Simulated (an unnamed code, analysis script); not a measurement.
Computed results, one entry a study.

## Stoner picture of AlCo

It takes space group Pm-3m (No. 221, cubic). Conventional cell: a = 2.819 Å, b = 2.819 Å, c = 2.819 Å, α = 90.00°, β = 90.00°, γ = 90.00°. Nearest to Al lie 8 Co at 2.44 Å. Co has 8 Al at 2.44 Å nearest. Farther neighbours are not listed.

```
Al Co
1.0
     2.81940    0.00000    0.00000
     0.00000    2.81940    0.00000
     0.00000    0.00000    2.81940
Al Co
1 1
Cartesian
  0.0000 0.0000 0.0000
  1.4097 1.4097 1.4097
```

```
method                                             : PBE, PAW set soft_2; collinear runs at fixed total moment and in a field on the spins (and 4 further levels or steps)
program                                            : the unnamed code and analysis script 1
settings of one run                                : cutoff 420 eV, 14×14×14 k-mesh, Fermi-Dirac occupations, smearing width 0.1 eV
state of the free run                              : non-magnetic
net moment of the free run                         : 0 μB
energy of the free run from the state without spin : 0 meV a cell
lowest of the fixed moments tried                  : M = 0 μB, 0 meV
dM/dB between 0 and 300 T                          : 0.108 μB a cell per 1000 T
```

From parallel starts in this cell no moment survives, so no ferromagnetic state is found at this level (opposed orders were not tried), and it is far: a cell moment of 0.5 μB costs 83 meV. E(M) is lowest at M = 0 and costs 231 meV at 0.9 μB.

Wall times in the study that this comes from, which may hold more runs than are used here (unnamed code, AlCo, 2 atoms, cutoff 420 eV), on shared hosts:

| run | level | k-mesh | hardware | runs | wall time |
| --- | --- | --- | --- | --- | --- |
| SCF | PBE, spin-polarised | 8×8×8 | 2 threads of Arm Neoverse V2 | 1 | 1.5 s |
| SCF | PBE, spin-polarised | 14×14×14 | 2 threads of Arm Neoverse V2 | 1 | 2.9 s |
| SCF | PBE | 14×14×14 | 1 thread of Arm Neoverse V2 | 2 | 1.4 s each |
| SCF | PBE, spin-polarised | 14×14×14 | 1 thread of Arm Neoverse V2 | 13 | 4.4 to 5.4 s each |
| SCF (altered settings) | PBE, spin-polarised | 14×14×14 | 2 threads of Arm Neoverse V2 | 1 | 2.8 s |

[Logs and program files are shortened in this print: banners, set-up blocks, solver, clock and traceback lines can be left out without a mark of their own.]

[Logs are printed without paths, hosts, clocks, repeated set-up lines and the standing remarks that a program may print on its own settings, such as how far it seeks lower states.]

[Hosts, paths, dates, database ids (printed as entryN), source tags and the programs' standing remarks are cut or masked in the printed files.]
